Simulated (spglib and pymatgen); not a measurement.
## Sm(GeRh)2: one structure

This cell was written in a non-standard basis with a shifted origin.

```cif
data_Ge4Rh4Sm2
_chemical_formula_sum 'Ge4 Rh4 Sm2'
_space_group_name_H-M_alt 'P 1'
_space_group_IT_number 1
_cell_length_a 5.96627
_cell_length_b 5.96627
_cell_length_c 11.19332
_cell_angle_alpha 46.994
_cell_angle_beta 46.994
_cell_angle_gamma 40.547
loop_
_space_group_symop_operation_xyz
  'x, y, z'
loop_
_atom_site_label
_atom_site_type_symbol
_atom_site_fract_x
_atom_site_fract_y
_atom_site_fract_z
_atom_site_occupancy
Ge1 Ge 0.49431 0.44994 0.40262 1
Ge2 Ge 0.99431 0.94994 0.90262 1
Ge3 Ge 0.11780 0.07343 0.02611 1
Ge4 Ge 0.61780 0.57343 0.52611 1
Rh1 Rh 0.43106 0.38669 0.83936 1
Rh2 Rh 0.68106 0.63669 0.08936 1
Rh3 Rh 0.18106 0.13669 0.58936 1
Rh4 Rh 0.93106 0.88669 0.33936 1
Sm1 Sm 0.30606 0.26169 0.21436 1
Sm2 Sm 0.80606 0.76169 0.71436 1
```

### Question
What is the symmetry of this crystal? Give space group, standard cell and sites.

### Answer
Tetragonal, point group 4/mmm, Pearson symbol tI10; the primitive cell holds 5 atoms. Sites, in one of the equivalent choices of origin:

Space group I4/mmm (No. 139); a = 4.1346 Å, b = 4.1346 Å, c = 10.4017 Å, α = 90.00°, β = 90.00°, γ = 90.00°

| atom | site | symmetry | x | y | z |
|---|---|---|---|---|---|
| Sm | 2a | 4/mmm | 0.0000 | 0.0000 | 0.0000 |
| Ge | 4e | 4mm | 0.0000 | 0.0000 | 0.3765 |
| Rh | 4d | -4m2 | 0.0000 | 0.5000 | 0.2500 |

Coordinates from mp-5161 of the Materials Project (computed, not measured). (spglib and pymatgen; tolerance 0.01 Å.)
